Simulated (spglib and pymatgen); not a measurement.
Space group P3m1 (No. 156); a = 3.815 Å, b = 3.815 Å, c = 6.606 Å, α = 90.00°, β = 90.00°, γ = 120.00°

```tsv
atom	site	symmetry	x	y	z
Hf	1b	3m.	0.3333	0.6667	0.0299
Te	1a	3m.	0.0000	0.0000	0.7474
S	1c	3m.	0.6667	0.3333	0.2227
```

Q: Do the factor-group analysis of the Γ-point phonons.

A: Point group 3m, 3 atoms in the primitive cell, 9 modes. Γ = 3A1 + 3E. Acoustic: A1 + E. IR active: 2A1 + 2E. Raman active: 2A1 + 2E. Silent: none. (Labels as in phonopy's character tables, standard setting.)

Q: Which tensor components does the point group allow?

A: Point group: 3m
Centre of inversion: no
Chiral (Sohncke) group: no
Spontaneous polarisation: allowed, components z
Dielectric tensor: 2 independent; non-zero ε11, ε22, ε33
Piezoelectric tensor: 4 independent; non-zero d15, d16, d21, d22, d24, d31, d32, d33
Elastic tensor: 6 independent; non-zero C11, C12, C13, C14, C22, C23, C24, C33, C44, C55, C56, C66

(Cartesian frame: a along x, b in the xy plane; Voigt indices.)

Coordinates from mp-1224272 of the Materials Project (computed, not measured). Worked out with spglib and pymatgen to 0.01 Å.
